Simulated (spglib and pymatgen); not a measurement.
```cif
data_Co2Mg3Pr4
_chemical_formula_sum 'Pr4 Mg3 Co2'
_space_group_name_H-M_alt 'P2/m'
_space_group_IT_number 10
_space_group_name_Hall '-P 2y'
_cell_length_a 7.87187
_cell_length_b 3.75421
_cell_length_c 8.57272
_cell_angle_alpha 90.000
_cell_angle_beta 109.394
_cell_angle_gamma 90.000
loop_
_atom_site_label
_atom_site_type_symbol
_atom_site_symmetry_multiplicity
_atom_site_Wyckoff_symbol
_atom_site_fract_x
_atom_site_fract_y
_atom_site_fract_z
_atom_site_occupancy
Pr1 Pr 2 n 0.09277 0.50000 0.21974 1
Pr2 Pr 2 n 0.60762 0.50000 0.31600 1
Mg1 Mg 2 m 0.29874 0.00000 0.00211 1
Mg2 Mg 1 c 0.00000 0.00000 0.50000 1
Co1 Co 2 m 0.35454 0.00000 0.40151 1
```

### Question
How many optical modes are there at Γ, of which symmetry, and which show in IR and Raman spectra?

### Answer
Point group 2/m, 9 atoms in the primitive cell, 27 modes. Γ = 8Ag + 4Bg + 5Au + 10Bu. Acoustic: Au + 2Bu. IR active: 4Au + 8Bu. Raman active: 8Ag + 4Bg. Silent: none. (Labels as in phonopy's character tables, standard setting.)

Coordinates from mp-1207236 of the Materials Project (computed, not measured). By spglib and pymatgen, symprec 0.01 Å.
